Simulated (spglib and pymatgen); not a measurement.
This cell was written in a non-standard basis with a shifted origin.

```
CELL_PARAMETERS angstrom
      5.16151     8.94000    -6.02066
      5.16151    -8.94000     6.02066
      5.16151    -8.94000     0.00000
ATOMIC_POSITIONS crystal
  Cu 0.37149 0.78478 0.67217
  Cu 0.37149 0.28478 0.17217
  Se 0.70483 0.38128 0.74233
  Se 0.47051 0.39870 0.89758
  Se 0.53216 0.46035 0.25629
  Se 0.26999 0.97278 0.96171
  Se 0.89395 0.59674 0.28117
  Se 0.21082 0.63901 0.55825
  Se 0.27247 0.70066 0.91696
  Se 0.95053 0.65332 0.90513
  Se 0.79245 0.99524 0.36021
  Se 0.47299 0.67578 0.30363
  Se 0.84903 0.05182 0.98417
  Se 0.11180 0.03999 0.31794
  Se 0.63118 0.05937 0.49660
  Se 0.03816 0.21462 0.57567
  Si 0.03816 0.58854 0.20175
  Si 0.70483 0.75520 0.36841
  Tb 0.72781 0.68834 0.90173
  Tb 0.50461 0.96514 0.26861
  Tb 0.59469 0.05522 0.75805
  Tb 0.23837 0.19890 0.48125
  Tb 0.01517 0.47570 0.84813
  Tb 0.14829 0.10882 0.99181
```

Find the space group, the conventional cell and the occupied Wyckoff positions.

Hexagonal, point group 6, Pearson symbol hP24; the primitive cell holds 24 atoms. Sites, in one of the equivalent choices of origin:

Space group P6₃ (No. 173); a = b = 10.323 Å, c = 6.021 Å, α = β = 90.00°, γ = 120.00°

| atom | site | symmetry | x | y | z |
|---|---|---|---|---|---|
| Tb | 6c | 1 | 0.3563 | 0.2232 | 0.2406 |
| Si | 2b | 3.. | 0.3333 | 0.6667 | 0.3304 |
| Cu | 2a | 3.. | 0.0000 | 0.0000 | 0.1934 |
| Se | 2b | 3.. | 0.6667 | 0.3333 | 0.4565 |
| Se | 6c | 1 | 0.0990 | 0.2597 | 0.2082 |
| Se | 6c | 1 | 0.1015 | 0.5790 | 0.4828 |

Coordinates from mp-568779 of the Materials Project (computed, not measured). By spglib and pymatgen, symprec 0.01 Å.
